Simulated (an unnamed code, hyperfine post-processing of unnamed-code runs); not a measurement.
# Fermi-contact shifts in Li2Mn5P4O16, part 2 of 2

Wanted: contact shifts and dipolar anisotropies of 7Li, 31P and 17O in paramagnetic Li2Mn5P4O16 at 298 K.

DFT, PBEsol+U, plane-wave PAW, default files, collinear spin, scalar-relativistic.

So far. Step 2 (The ferromagnetic state): Spin density in the bc plane at fractional x = 0.346, with atoms of Mn and P and O within 0.2 Å of it.

## (3) Spin flips

Above the ordering point the moments are not free: their couplings set the Weiss constant, which scales every shift. Reversing one ion measures these couplings, and shows at once how much of each shift that ion sends.

Contents of input.yaml:

```yaml
crystal:
  lattice:
    - [5.351878, 0.0, 0.0]
    - [-1.73986, 8.090721, 0.0]
    - [-0.031504, -3.128507, 7.769203]
  atoms:
    - { symbol: Mn, position: [0.897397639, 0.7456665389, 0.2054831481], spin: -4.1 }
    - { symbol: Mn, position: [0.3744176857, 0.6058197352, 0.3498037879], spin: 4.1 }
    - { symbol: Mn, position: [0.6255823143, 0.3941802648, 0.6501962121], spin: 4.1 }
    - { symbol: Mn, position: [0.0, 0.0, 0.0], spin: 4.2 }
    - { symbol: Mn, position: [0.102602361, 0.2543334611, 0.7945168519], spin: 4.1 }
    - { symbol: P, position: [0.8928273542, 0.7881651761, 0.5876365134] }
    - { symbol: P, position: [0.374554408, 0.7004143484, 0.9866721846] }
    - { symbol: P, position: [0.625445592, 0.2995856516, 0.0133278154] }
    - { symbol: P, position: [0.1071726458, 0.2118348239, 0.4123634866] }
    - { symbol: O, position: [0.6544646867, 0.8118577603, 0.0574187733] }
    - { symbol: O, position: [0.2369528592, 0.6738952389, 0.1437266897] }
    - { symbol: O, position: [0.8863806522, 0.9629954658, 0.7445425489] }
    - { symbol: O, position: [0.172063423, 0.7818645954, 0.5434421473] }
    - { symbol: O, position: [0.7341409486, 0.7967461031, 0.4343544895] }
    - { symbol: O, position: [0.2436696542, 0.8134378768, 0.9174181853] }
    - { symbol: O, position: [0.6334660423, 0.4839144897, 0.1523368425] }
    - { symbol: O, position: [0.7475674961, 0.6291652134, 0.6260685365] }
    - { symbol: O, position: [0.2524325039, 0.3708347866, 0.3739314635] }
    - { symbol: O, position: [0.3665339577, 0.5160855103, 0.8476631575] }
    - { symbol: O, position: [0.7563303458, 0.1865621232, 0.0825818147] }
    - { symbol: O, position: [0.2658590514, 0.2032538969, 0.5656455105] }
    - { symbol: O, position: [0.827936577, 0.2181354046, 0.4565578527] }
    - { symbol: O, position: [0.1136193478, 0.0370045342, 0.2554574511] }
    - { symbol: O, position: [0.7630471408, 0.3261047611, 0.8562733103] }
    - { symbol: O, position: [0.3455353133, 0.1881422397, 0.9425812267] }
    - { symbol: Li, position: [0.4156485967, 0.9118665907, 0.7539658594] }
    - { symbol: Li, position: [0.5843514033, 0.0881334093, 0.2460341406] }
magnetization:
  spin_polarized: true
kpoints:
  mp_grid: { grid: [4, 3, 3] }
scf:
  lower_state_search: "off"
  occupations: { method: fermi_dirac, width: 0.02 }
hamiltonian:
  xc: pbesol
  hubbard: [{ species: Mn, l: d, u_eff: 3.9 }]
output:
  efg:
    contact_densities: true
    quadrupole_moments_barn: { Mn: 0.33, O: -0.02558, Li: -0.0401 }
  forces: false
```

On the command line:

```
> dft run input.yaml --threads 4 --pin off --max-ram 16384MiB --backend cpu --events-out ev --progress --plain --runs-dir out
```

Log:

```text
[a pick of lines, long numbers rounded; other set-up, energy and force rows are left out]
[...]
atom   1  Mn V_zz =    -4.014450   η = 0.4372   by run symmetry: allowed   C_q = -32.0328 MHz
[...]
atom   2  Mn V_zz =    -4.180606   η = 0.8446   by run symmetry: allowed   C_q = -33.3586 MHz
[...]
atom   3  Mn V_zz =    -4.172927   η = 0.8430   by run symmetry: allowed   C_q = -33.2973 MHz
[...]
atom   4  Mn V_zz =    +5.898092   η = 0.4603   by run symmetry: allowed   C_q = +47.0630 MHz
[...]
atom   5  Mn V_zz =    -4.061374   η = 0.4474   by run symmetry: allowed   C_q = -32.4072 MHz
[...]
atom   6  P  V_zz =    +1.131435   η = 0.9846   by run symmetry: allowed
[...]
atom   7  P  V_zz =    -1.805698   η = 0.8968   by run symmetry: allowed
[...]
atom   8  P  V_zz =    -1.806166   η = 0.8966   by run symmetry: allowed
[...]
atom   9  P  V_zz =    +1.131153   η = 0.9790   by run symmetry: allowed
[...]
atom  13  O  V_zz =    +9.283444   η = 0.4052   by run symmetry: allowed   C_q = -5.7420 MHz
[...]
atom  14  O  V_zz =    +8.195067   η = 0.5414   by run symmetry: allowed   C_q = -5.0688 MHz
[...]
atom  15  O  V_zz =    +9.139727   η = 0.4029   by run symmetry: allowed   C_q = -5.6531 MHz
[...]
atom  16  O  V_zz =    +9.285014   η = 0.4410   by run symmetry: allowed   C_q = -5.7430 MHz
[...]
atom  17  O  V_zz =    +9.658197   η = 0.0792   by run symmetry: allowed   C_q = -5.9738 MHz
[...]
atom  22  O  V_zz =    +9.259827   η = 0.4103   by run symmetry: allowed   C_q = -5.7274 MHz
[...]
atom  23  O  V_zz =    +8.364192   η = 0.0703   by run symmetry: allowed   C_q = -5.1734 MHz
[...]
atom  24  O  V_zz =    +9.346521   η = 0.5708   by run symmetry: allowed   C_q = -5.7810 MHz
[...]
atom  25  O  V_zz =    +9.009270   η = 0.1660   by run symmetry: allowed   C_q = -5.5724 MHz
[...]
atom  26  Li V_zz =    +0.180905   η = 0.5045   by run symmetry: allowed   C_q = -0.1754 MHz
[...]
atom  27  Li V_zz =    +0.180738   η = 0.5037   by run symmetry: allowed   C_q = -0.1752 MHz
[...]
Occupation matrices written to <dir>
```

It took 84 s on 4 threads of Arm Neoverse V2, shared host; peak memory 2.3 GiB.

The parallel state has -31693.2326 eV at zero smearing. Each flip reverses one ion with all its periodic images. It gives an energy and, by half the change of the contact field, the share of that set of ions in each shift at 298 K (ppm; atoms of one site can get unlike shares):

```csv
atom reversed,energy (eV),change (meV),Li,P(1),P(2),O(1),O(2),O(3),O(4)
Mn1,-31693.2793,-46.8,25 / 50,2360 / 4360,3760 / 7810,806 / 12100,54 / 7810,637 / 15200,-9.4 / 1500
Mn2,-31693.2663,-33.8,3.9 / 34,6880 / 7710,3050 / 3500,15 / 100,776 / 13400,817 / 994,372 / 14500
Mn4,-31693.2697,-37.2,-19,3370,8860,17800,840,13500,200
```

In mean-field theory Θ = ΔE (S + 1) / (6 S k_B), as a plain mean over the flips, not weighted by how often each ion occurs: Θ = -106 K. Couplings between an ion and its own images are missing, but in this cell they lie beyond the nearest magnetic neighbours. Θ = 0 is used for the shifts.

## (4) The ladder of functionals

Spin transfer to the ligands hangs on how far the functional delocalises the open shell, so other levels show how much the fields depend on it.

Contact fields (T) with all moments parallel; times on 4 threads of Arm Neoverse V2, shared host.

```csv
level,moment (μB),time,Li,P(1),P(2),O(1),O(2),O(3)
PBEsol +U Mn 3.9 eV,25.00,72 s,0.0178,4.69,5.12,5.86,4.35,5.94
PBEsol +U Mn 5 eV,25.00,49 s,0.0160,4.43,4.82,5.42,3.95,5.55
LDA +U Mn 3 eV,25.00,51 s,0.0168,4.71,5.16,5.96,4.35,6.04
```

## (5) Scaling to the paramagnet

The shift is δ = B · g μB (S + 1) / (3 k_B (T − Θ)) with g = 2; at 298 K and Θ = 0 K one tesla gives 5260 ppm. The anisotropy is a sum over point dipoles on the Mn ions, scaled alike; on atoms bound to Mn, spin in their own p shell adds an anisotropy that this leaves out.

```csv
site,nucleus,δ_iso (ppm),with the calculated Θ,reduced anisotropy (ppm),asymmetry
Li,7Li,94,69,1220,0.34
P(1),31P,24700,18200,1960,0.56
P(2),31P,27000,19900,1190,0.21
O(1),17O,30800,22700,-4510,0.36
O(2),17O,22900,16900,5480,0.78
O(3),17O,31200,23000,-4760,0.42
O(4),17O,16500,12200,4220,0.35
O(5),17O,25200,18600,-5100,0.46
O(6),17O,20700,15300,4540,0.32
O(7),17O,35500,26200,-3880,0.20
O(8),17O,14900,11000,5200,0.48
```

The reduced anisotropy is δ_zz − δ_iso, with zz the principal value farthest from δ_iso. The Weiss constant adds its own doubt: exchange couplings from semilocal functionals with a U can miss even their sign, and a Θ lower by 100 K would lower every shift by 25 %.

7Li MAS at 2.35 T (38.9 MHz), 40 kHz, 298 K; contact and dipolar shift alone, no orbital or quadrupolar part; lines under 1.5 % of the strongest are left out. NMR lines, with heights relative to the strongest:

```csv
position (ppm),label,intensity
-934.9,Li -1,12
93.7,Li centre,100
1122.2,Li +1,9.0
2150.8,Li +2,2.4
```

31P MAS at 2.35 T (40.5 MHz), 40 kHz, 298 K; contact and dipolar shift alone, no orbital or quadrupolar part; lines under 1.5 % of the strongest are left out. NMR lines, with heights relative to the strongest:

```csv
position (ppm),label,intensity
22696.8,P(1) -2,3.8
23683.4,P(1) -1,28
24670.1,P(1) centre,65
25656.7,P(1) +1,19
25966.3,P(2) -1,12
26643.4,P(1) +2,7.3
26953.0,P(2) centre,100
27939.6,P(2) +1,8.8
28926.3,P(2) +2,2.5
```

## (6) Outcome

| Item | Value |
| --- | --- |
| spin of Mn | 2.50 |
| Weiss constant, mean field (rough, not used) | -106 K |
| 7Li contact shift at 298 K, Θ = 0 K | 94 ppm |
| 31P contact shift at 298 K, Θ = 0 K | 24700, 27000 ppm |
| 17O contact shift at 298 K, Θ = 0 K | 30800, 22900, 31200, 16500, 25200, 20700, 35500, 14900 ppm |

At 298 K the Mn moments shift 7Li on Li by 94 ppm, 31P on P(1) by 24700 ppm, 31P on P(2) by 27000 ppm, 17O on O(1) by 30800 ppm, 17O on O(2) by 22900 ppm and 17O on O(3) by 31200 ppm, scaled with a pure Curie law. No measured Weiss constant is at hand, and the one from single flips is too rough to scale with, so the shifts are given for a pure Curie law; each 30 K of Θ would move them by about 10 %. The calculated Θ of -106 K would multiply them by 0.74. Over the levels shown that keep the moment, the field at Li runs from 0.0160 T (PBEsol +U Mn 5 eV) to 0.0178 T (PBEsol +U Mn 3.9 eV). 1 further run of this session (trial settings, or flips that did not finish) is not shown. All this holds only well above the ordering temperature and the strongest exchange, neither of which is computed. The orbital (chemical) shift and the pseudocontact shift from g anisotropy are not included. For anions bound to the magnetic ion the point-dipole anisotropy lacks the spin in their own p orbitals, and their lines are broad and relax fast. The dipole sum is for a spherical crystallite; bulk susceptibility, which broadens real lines, and quadrupolar couplings are left out.

[Logs are printed without paths, hosts, clocks, repeated set-up lines and the standing remarks that a program may print on its own settings, such as how far it seeks lower states.]

[Hosts, paths, dates, database ids (printed as entryN), source tags and the programs' standing remarks are cut or masked in the printed files.]
